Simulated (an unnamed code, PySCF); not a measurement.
Some isomers of C₂H₉Si₂, charge -1, singlet:

A. [CH2-][SiH](C)[SiH3]
B. C[SiH](C)[SiH2-]
C. C[Si-](C)[SiH3]
D. C[SiH2]C[SiH2-]

Quantity: relative energy (0 K, with B3LYP-D3(BJ) harmonic zero-point energies), kJ/mol. Structures are relaxed separately at B3LYP-D3(BJ)/def2-TZVP in the unnamed code, one conformer each, not searched for the lowest. Frequencies are from the unnamed code or PySCF. Correlated levels leave the core frozen unless marked. No spin-orbit coupling. Non-relativistic. CBS marks a two-point X^-3 extrapolation of the correlation energy; Hartree-Fock from the larger set. Anions need diffuse functions, which plain sets lack and def2-D sets hold few of. Values are relative to the lowest entry of each level; other isomers of the formula, not listed, may lie lower.

```
   revPBE/def2-TZVPD (unnamed code)  B3LYP/def2-TZVPD (unnamed code)  B2GP-PLYP/def2-TZVPD (unnamed code)  CCSD(T)/CBS(aug-cc-pV(T+d)Z,aug-cc-pV(Q+d)Z) (unnamed code)
-  --------------------------  -------------------------  -----------------------------  -----------------------------------------------------
A                        81.8                       79.1                           80.6                                             (withheld)
B                         0.0                        0.0                            0.0                                             (withheld)
C                        32.6                       33.9                           34.5                                             (withheld)
D                        51.5                       39.9                           37.3                                             (withheld)
```

Fill in the missing entries.


- A, CCSD(T)/CBS(aug-cc-pV(T+d)Z,aug-cc-pV(Q+d)Z) (unnamed code): 83.6
- B, CCSD(T)/CBS(aug-cc-pV(T+d)Z,aug-cc-pV(Q+d)Z) (unnamed code): 0.0
- C, CCSD(T)/CBS(aug-cc-pV(T+d)Z,aug-cc-pV(Q+d)Z) (unnamed code): 36.2
- D, CCSD(T)/CBS(aug-cc-pV(T+d)Z,aug-cc-pV(Q+d)Z) (unnamed code): 39.2
